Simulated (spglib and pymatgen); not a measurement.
**RbCr5Se8 in C2/m**

Space group C2/m (No. 12); a = 18.9700 Å, b = 3.6841 Å, c = 9.1480 Å, α = 90.00°, β = 104.96°, γ = 90.00°

| atom | site | symmetry | x | y | z |
|---|---|---|---|---|---|
| Rb | 2b | 2/m | 0.0000 | 0.5000 | 0.0000 |
| Cr | 2c | 2/m | 0.5000 | 0.5000 | 0.5000 |
| Cr | 4i | m | 0.2955 | 0.0000 | 0.1654 |
| Cr | 4i | m | 0.3413 | 0.0000 | 0.5222 |
| Se | 4i | m | 0.2384 | 0.0000 | 0.6567 |
| Se | 4i | m | 0.4245 | 0.0000 | 0.3479 |
| Se | 4i | m | 0.0860 | 0.0000 | 0.3284 |
| Se | 4i | m | 0.3292 | 0.5000 | 0.0108 |

Problem. Describe the stacking of atomic layers parallel to (110) and the surface mesh of an ideal cut.

Solution. Surface mesh 9.148 Å × 9.662 Å, angle 104.7°, area 85.50 Å². The stacking repeats (up to a lateral shift) every 3.612 Å. Layers (atoms within 0.1 Å grouped), per mesh:

| layer | height (Å) | atoms | formal charge | gap to next (Å) |
|---|---|---|---|---|
| 1 | 0.00 | Cr | +3 | 0.31 |
| 2 | 0.31 | Se | -2 | 0.31 |
| 3 | 0.62 | Se | -2 | 0.24 |
| 4 | 0.86 | Se | -2 | 0.21 |
| 5 | 1.07 | Cr | +3 | 0.17 |
| 6 | 1.23 | Cr | +3 | 0.30 |
| 7 | 1.53 | Se | -2 | 0.27 |
| 8 | 1.81 | Rb | +1 | 0.27 |
| 9 | 2.08 | Se | -2 | 0.30 |
| 10 | 2.38 | Cr | +3 | 0.17 |
| 11 | 2.54 | Cr | +3 | 0.21 |
| 12 | 2.75 | Se | -2 | 0.24 |
| 13 | 2.99 | Se | -2 | 0.31 |
| 14 | 3.30 | Se | -2 | 0.31 |

With formal charges Rb +1, Cr +3, Se -2: every repeat unit of whole layers carries a dipole, Tasker type III (polar); the ideal cut needs charge compensation.

The structure is the DFT-relaxed one (GGA, GGA+U or r2SCAN) of Materials Project entry mp-28818. Analysis: spglib and pymatgen, 0.01 Å.
